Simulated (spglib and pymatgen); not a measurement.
**Nd(NiAs)₂: one structure**

```yaml
crystal:
  lattice:
    - [-2.03355, 2.03355, 4.93271]
    - [2.03355, -2.03355, 4.93271]
    - [2.03355, 2.03355, -4.93271]
  atoms:
    - { symbol: Nd, position: [0.00000, 0.00000, 0.00000] }
    - { symbol: Ni, position: [0.25000, 0.75000, 0.50000] }
    - { symbol: Ni, position: [0.75000, 0.25000, 0.50000] }
    - { symbol: As, position: [0.36462, 0.36462, 0.00000] }
    - { symbol: As, position: [0.63538, 0.63538, 0.00000] }
```

**Question.** Compute the reciprocal basis b1, b2, b3 (a_i·b_j = 2π δ_ij).

**Answer.** rows in 1/Å:
```
0.0000  1.5449  0.6369
1.5449  0.0000  0.6369
1.5449  1.5449  0.0000
```

Zone volume 3.040 Å⁻³.

**Question.** How many irreducible k-points remain of a Γ-centred 16×16×16 mesh, with time reversal?

**Answer.** 349 of 4096.

The structure is the DFT-relaxed one (GGA, GGA+U or r2SCAN) of Materials Project entry mp-567723. (spglib and pymatgen; tolerance 0.01 Å.)
